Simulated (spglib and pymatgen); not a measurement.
# Hg4BiS2Cl5: one structure

An unreduced description of a crystal follows.

```
Hg4BiS2Cl5
1.0
   -4.99203    -8.76462   -10.19081
   11.13950     6.86368     4.96359
  -10.43794    -5.35752     8.46201
Bi Cl Hg S
2 10 8 4
Direct
  0.34771   0.49208   0.40787
  0.87351   0.51788   0.92767
  0.04791   0.94638   0.10407
  0.68071   0.29198   0.64467
  0.21181   0.37898   0.17157
  0.47431   0.58558   0.62467
  0.68151   0.07998   0.73967
  0.32541   0.96228   0.72037
  0.79771   0.94778   0.21067
  0.05501   0.72218   0.20957
  0.88081   0.01768   0.60017
  0.43491   0.08498   0.13627
  0.62781   0.52168   0.68247
  0.29331   0.67468   0.79937
  0.53661   0.68188   0.89887
  0.40191   0.28328   0.01017
  0.85881   0.75458   0.34037
  0.09241   0.48628   0.15207
  0.68641   0.33168   0.43847
  0.86521   0.26098   0.49797
  0.94851   0.81928   0.69967
  0.72551   0.09628   0.08867
  0.46551   0.88308   0.22007
  0.30211   0.21968   0.66187
```

What is the symmetry of this crystal? Give space group, standard cell and sites.

Monoclinic, point group 2, Pearson symbol mP24; the primitive cell holds 24 atoms. Sites, in one of the equivalent choices of origin:

Space group P2₁ (No. 4); a = 8.290 Å, b = 10.690 Å, c = 9.031 Å, α = 90.00°, β = 113.19°, γ = 90.00°

```
atom  site  symmetry       x       y       z
----  ----  --------  ------  ------  ------
Hg      2a         1  0.0756  0.6825  0.6712
Hg      2a         1  0.0511  0.1681  0.6446
Hg      2a         1  0.5025  0.6806  0.0152
Hg      2a         1  0.8051  0.4320  0.0198
Bi      2a         1  0.5030  0.4311  0.5099
S       2a         1  0.8026  0.2043  0.0291
S       2a         1  0.1940  0.1575  0.9445
Cl      2a         1  0.1622  0.4236  0.3101
Cl      2a         1  0.1442  0.9368  0.2872
Cl      2a         1  0.4026  0.4539  0.7690
Cl      2a         1  0.5932  0.3980  0.2600
Cl      2a         1  0.4990  0.1852  0.5678
```

Coordinates from mp-1190557 of the Materials Project (computed, not measured). Worked out with spglib and pymatgen to 0.01 Å.
